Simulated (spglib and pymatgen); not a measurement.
## TmSnRh: one structure

A powder of TmSnRh is hexagonal.

Simulated powder pattern, Cu Kα, λ = 1.54184 Å (kinematic, ideal powder, no thermal factors, no anomalous dispersion; the 18 strongest lines at most, above 1 %, up to 2θ = 90°):

| 2θ (°) | I/Imax (%) |
|---|---|
| 27.32 | 6.3 |
| 33.90 | 100 |
| 36.41 | 41 |
| 36.67 | 74 |
| 41.50 | 40 |
| 44.07 | 16 |
| 49.10 | 20 |
| 50.40 | 15 |
| 54.62 | 5.8 |
| 56.56 | 15 |
| 62.65 | 17 |
| 66.19 | 20 |
| 67.43 | 29 |
| 73.01 | 9.7 |
| 77.35 | 6.8 |
| 77.50 | 11 |
| 81.98 | 8.0 |
| 83.59 | 6.8 |

Question: Index the lines and give the lattice centring and cell parameters.

Answer: Centring P, a = 7.538 Å, b = 7.538 Å, c = 3.711 Å, α = 90.00°, β = 90.00°, γ = 120.00°. Lines: 27.32° (2 0 -2 0), 33.90° (1 1 -2 1), 36.41° (2 1 -3 0), 36.67° (2 0 -2 1), 41.50° (3 0 -3 0), 44.07° (2 1 -3 1), 49.10° (0002), 50.40° (3 1 -4 0), 54.62° (2 2 -4 1), 56.56° (3 1 -4 1), 62.65° (2 1 -3 2), 66.19° (3 0 -3 2), 67.43° (3 2 -5 1), 73.01° (3 1 -4 2), 77.35° (4 2 -6 0), 77.50° (5 0 -5 1), 81.98° (1 1 -2 3), 83.59° (2 0 -2 3). The structure behind the pattern has space group P-62m (No. 189); the lines alone need not fix it.

Structure: Materials Project mp-11974, relaxed with DFT. Analysis: spglib and pymatgen, 0.01 Å.
